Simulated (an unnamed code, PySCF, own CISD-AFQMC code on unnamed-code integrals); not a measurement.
Series SiXY, Y = fluoro, computed as singlets and as triplets. Isolated molecules, 0 K electronic values unless said otherwise. One relaxed conformer stands for each flexible species; it need not be the lowest. Strings in code marks are SMILES.

Quantity: adiabatic spin-state energy, in kcal/mol. HF references are unrestricted for open shells and restricted for singlets. The restricted reference of `F[Si]F`, `F[Si]Cl`, `F[Si][SiH3]` and `F[SiH]` is unstable towards unrestricted orbitals. AFQMC values (own CISD-AFQMC code on the unnamed code integrals) carry a statistical error of up to ±0.35 kcal/mol (one standard error) and the bias of the phaseless constraint.

Level 1: frozen-core CCSD(T)/cc-pVQZ // PBE0-D3(BJ)/def2-TZVP (unnamed code)
Level 2: frozen-core phaseless AFQMC with a CISD trial state/cc-pVDZ // PBE0-D3(BJ)/def2-TZVP (own CISD-AFQMC code on the unnamed code integrals)
Level 3: PBE-D3(BJ)/def2-TZVP // PBE0-D3(BJ)/def2-TZVP (PySCF)
Level 4: BP86/6-31G* // PBE0-D3(BJ)/def2-TZVP (PySCF)

```json
[
 {"species": "`F[Si]Cl`: multiplicity 3 minus multiplicity 1", "level 1": "[?]", "level 2": "[?]", "level 3": "58.9", "level 4": "62.1"},
 {"species": "`F[Si]F`: multiplicity 3 minus multiplicity 1", "level 1": "[?]", "level 2": "73.8", "level 3": "69.6", "level 4": "73.8"},
 {"species": "`N[Si]F`: multiplicity 3 minus multiplicity 1", "level 1": "63.5", "level 2": "63.8", "level 3": "58.9", "level 4": "61.1"},
 {"species": "`F[Si][SiH3]`: multiplicity 3 minus multiplicity 1", "level 1": "24.5", "level 2": "[?]", "level 3": "21.5", "level 4": "24.8"},
 {"species": "`O[Si]F`: multiplicity 3 minus multiplicity 1", "level 1": "69.7", "level 2": "70.2", "level 3": "65.5", "level 4": "68.5"},
 {"species": "`F[SiH]`: multiplicity 3 minus multiplicity 1", "level 1": "[?]", "level 2": "38.9", "level 3": "34.3", "level 4": "[?]"}
]
```

Task: Complete the blanks.

Result: 
- `F[Si]Cl`: multiplicity 3 minus multiplicity 1, level 1: 62.5
- `F[Si]Cl`: multiplicity 3 minus multiplicity 1, level 2: 62.7
- `F[Si]F`: multiplicity 3 minus multiplicity 1, level 1: 73.4
- `F[Si][SiH3]`: multiplicity 3 minus multiplicity 1, level 2: 25.5
- `F[SiH]`: multiplicity 3 minus multiplicity 1, level 1: 38.5
- `F[SiH]`: multiplicity 3 minus multiplicity 1, level 4: 37.0
